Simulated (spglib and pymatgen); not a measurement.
Space group I4₁/amd, origin choice 1 (No. 141); a = b = 4.310 Å, c = 9.956 Å, α = β = γ = 90.00°

```
atom  site  symmetry       x       y       z
----  ----  --------  ------  ------  ------
Li      4b      -4m2  0.0000  0.0000  0.5000
Lu      4a      -4m2  0.0000  0.0000  0.0000
O       8e      2mm.  0.0000  0.0000  0.2239
```

Task: List the strongest reflections for Cu Kα radiation (λ = 1.54184 Å).

Result: Simulated powder pattern, Cu Kα, λ = 1.54184 Å (kinematic, ideal powder, no thermal factors, no anomalous dispersion; the 30 strongest lines at most, above 1 %, up to 2θ = 90°):

| 2θ (°) | I/Imax (%) | hkl |
|---|---|---|
| 22.48 | 100 | (101) |
| 34.10 | 28 | (103) |
| 34.51 | 50 | (112) |
| 36.09 | 21 | (004) |
| 41.93 | 30 | (200) |
| 48.09 | 28 | (211) |
| 50.49 | 14 | (105) |
| 55.10 | 15 | (213) |
| 56.49 | 23 | (204) |
| 60.79 | 9.6 | (220) |
| 63.88 | 11 | (116) |
| 65.67 | 5.5 | (301) |
| 67.65 | 12 | (215) |
| 69.61 | 3.4 | (107) |
| 71.57 | 3.6 | (303) |
| 71.82 | 14 | (312) |
| 72.77 | 11 | (224) |
| 76.55 | 2.0 | (008) |
| 81.02 | 6.2 | (321) |
| 82.86 | 3.4 | (305) |
| 84.70 | 4.2 | (217) |
| 86.55 | 4.6 | (323) |

The structure is the DFT-relaxed one (GGA, GGA+U or r2SCAN) of Materials Project entry mp-754605. Analysis: spglib and pymatgen, 0.01 Å.
